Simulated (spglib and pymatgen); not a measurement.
## As$_{2}$O$_{3}$ structure problem

```yaml
crystal:
  lattice:
    - [8.03178, 0.00000, 0.00000]
    - [0.00000, 4.60469, 0.00000]
    - [-6.23012, 0.00000, 9.10037]
  atoms:
    - { symbol: As, position: [0.44087, 0.17966, 0.12882] }
    - { symbol: As, position: [0.55913, 0.82034, 0.87118] }
    - { symbol: As, position: [0.55913, 0.67966, 0.37118] }
    - { symbol: As, position: [0.44087, 0.32034, 0.62882] }
    - { symbol: As, position: [0.08409, 0.65683, 0.19984] }
    - { symbol: As, position: [0.91591, 0.34317, 0.80016] }
    - { symbol: As, position: [0.91591, 0.15683, 0.30016] }
    - { symbol: As, position: [0.08409, 0.84317, 0.69984] }
    - { symbol: O, position: [0.66536, 0.14484, 0.13167] }
    - { symbol: O, position: [0.33464, 0.85516, 0.86833] }
    - { symbol: O, position: [0.33464, 0.64484, 0.36833] }
    - { symbol: O, position: [0.66536, 0.35516, 0.63167] }
    - { symbol: O, position: [0.57172, 0.31982, 0.31557] }
    - { symbol: O, position: [0.42828, 0.68018, 0.68443] }
    - { symbol: O, position: [0.42828, 0.81982, 0.18443] }
    - { symbol: O, position: [0.57172, 0.18018, 0.81557] }
    - { symbol: O, position: [0.03511, 0.46718, 0.71158] }
    - { symbol: O, position: [0.96489, 0.53282, 0.28842] }
    - { symbol: O, position: [0.96489, 0.96718, 0.78842] }
    - { symbol: O, position: [0.03511, 0.03282, 0.21158] }
```

Problem. Convert this structure to an XYZ file.

Solution. 
```xyz
20
Lattice="8.0318 0.0000 0.0000 0.0000 4.6047 0.0000 -6.2301 0.0000 9.1004" Properties=species:S:1:pos:R:3 pbc="T T T"
As     2.7384     0.8273     1.1723
As    -0.9368     3.7774     7.9281
As     2.1783     3.1296     3.3779
As    -0.3767     1.4751     5.7225
As    -0.5696     3.0245     1.8186
As     2.3713     1.5802     7.2817
As     5.4864     0.7222     2.7316
As    -3.6847     3.8825     6.3688
O      4.5237     0.6669     1.1982
O     -2.7220     3.9377     7.9021
O      0.3930     2.9693     3.3519
O      1.4086     1.6354     5.7484
O      2.6259     1.4727     2.8718
O     -0.8242     3.1320     6.2286
O      2.2908     3.7750     1.6784
O     -0.4892     0.8297     7.4220
O     -4.1512     2.1512     6.4756
O      5.9529     2.4535     2.6247
O      2.8378     4.4536     7.1749
O     -1.0362     0.1511     1.9255
```

The structure is the DFT-relaxed one (GGA, GGA+U or r2SCAN) of Materials Project entry mp-1581. By spglib and pymatgen, symprec 0.01 Å.
